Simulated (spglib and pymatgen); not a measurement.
**Y2Ni12P7: a form to analyse**

A powder of Y2Ni12P7 is hexagonal.

Simulated powder pattern, Cu Kα, λ = 1.54184 Å (kinematic, ideal powder, no thermal factors, no anomalous dispersion; the 18 strongest lines at most, above 1 %, up to 2θ = 90°):

```csv
2θ (°),I/Imax (%)
30.28,7.0
34.45,4.6
39.16,100
39.99,5.1
41.69,7.9
42.57,9.7
46.51,10
48.82,16
49.68,21
50.96,8.9
53.78,15
57.21,7.3
68.52,6.6
70.41,5.4
73.93,5.2
76.24,10
85.76,4.8
86.01,9.2
```

**Question.** What lattice and cell parameters give these lines?

**Answer.** Centring P, a = b = 9.0189 Å, c = 3.6705 Å, α = β = 90.00°, γ = 120.00°. Lines: 30.28° (1 2 -3 0)+(2 1 -3 0), 34.45° (3 0 -3 0), 39.16° (1 2 -3 1)+(2 1 -3 1), 39.99° (2 2 -4 0), 41.69° (3 1 -4 0)+(1 3 -4 0), 42.57° (3 0 -3 1), 46.51° (4 0 -4 0), 48.82° (3 1 -4 1)+(1 3 -4 1), 49.68° (0002), 50.96° (2 3 -5 0)+(3 2 -5 0), 53.78° (4 1 -5 0)+(1 4 -5 0), 57.21° (2 3 -5 1)+(3 2 -5 1), 68.52° (4 2 -6 1)+(2 4 -6 1), 70.41° (4 0 -4 2), 73.93° (2 3 -5 2)+(3 2 -5 2), 76.24° (4 1 -5 2)+(1 4 -5 2), 85.76° (1 6 -7 1)+(6 1 -7 1), 86.01° (1 2 -3 3)+(2 1 -3 3). The structure behind the pattern has space group P-6 (No. 174); the lines alone need not fix it.

The structure is the DFT-relaxed one (GGA, GGA+U or r2SCAN) of Materials Project entry mp-1191078. Worked out with spglib and pymatgen to 0.01 Å.
